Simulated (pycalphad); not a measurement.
Source of the numbers: pycalphad with the COST 507 light-alloy database (1999); pressure 1 atm. The database dates from 1999; later assessments differ in places, in temperatures and in the compounds included. Amounts are mole fractions of atoms. Diffusion is slow at the low end, where real alloys seldom reach equilibrium.

### Question
Give the equilibrium state of Mg-38.6Al (at.%) at 77 °C.

### Answer
ALMG_GAMMA, fraction 0.931, with 41.4 Al at.%; hcp, fraction 0.069, with 0.69 Al at.%.

Database names, with the compositions (at.%) that they take in these runs: ALMG_GAMMA: Mg 59 Al 40.
